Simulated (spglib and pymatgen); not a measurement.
Space group Immm (No. 71); a = 3.6004 Å, b = 6.1934 Å, c = 7.4603 Å, α = β = γ = 90.00°

```csv
atom,site,symmetry,x,y,z
Al,2c,mmm,0.0000,0.0000,0.5000
Cr,2a,mmm,0.0000,0.0000,0.0000
F,4h,m2m,0.5000,0.2082,0.0000
F,4i,mm2,0.0000,0.0000,0.2606
F,2d,mmm,0.0000,0.5000,0.0000
```

Task: What layers does a cut along (100) meet, and what is the surface unit cell?

Result: Surface mesh 6.193 Å × 7.460 Å, angle 90.0°, area 46.20 Å². The stacking repeats (up to a lateral shift) every 1.800 Å. Layers (atoms within 0.1 Å grouped), per mesh:

```tsv
layer	height (Å)	atoms	gap to next (Å)
1	0.00	Al Cr F5	1.80
```

Structure: Materials Project mp-1262600, relaxed with DFT. By spglib and pymatgen, symprec 0.01 Å.
